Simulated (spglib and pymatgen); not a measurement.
```cif
data_Ga2V6
_chemical_formula_sum 'V6 Ga2'
_space_group_name_H-M_alt 'Pm-3n'
_space_group_IT_number 223
_space_group_name_Hall '-P 4n 2 3'
_cell_length_a 4.76430
_cell_length_b 4.76430
_cell_length_c 4.76430
_cell_angle_alpha 90.000
_cell_angle_beta 90.000
_cell_angle_gamma 90.000
loop_
_atom_site_label
_atom_site_type_symbol
_atom_site_symmetry_multiplicity
_atom_site_Wyckoff_symbol
_atom_site_fract_x
_atom_site_fract_y
_atom_site_fract_z
_atom_site_occupancy
V1 V 6 c 0.00000 0.50000 0.25000 1
Ga1 Ga 2 a 0.00000 0.00000 0.00000 1
```

Problem. Do the factor-group analysis of the Γ-point phonons.

Solution. Point group m-3m, 8 atoms in the primitive cell, 24 modes. Γ = A2g + Eg + T1g + T2g + 3T1u + 2T2u. Acoustic: T1u. IR active: 2T1u. Raman active: Eg + T2g. Silent: A2g + T1g + 2T2u. (Labels as in phonopy's character tables, standard setting.)

The structure is the DFT-relaxed one (GGA, GGA+U or r2SCAN) of Materials Project entry mp-22568. By spglib and pymatgen, symprec 0.01 Å.
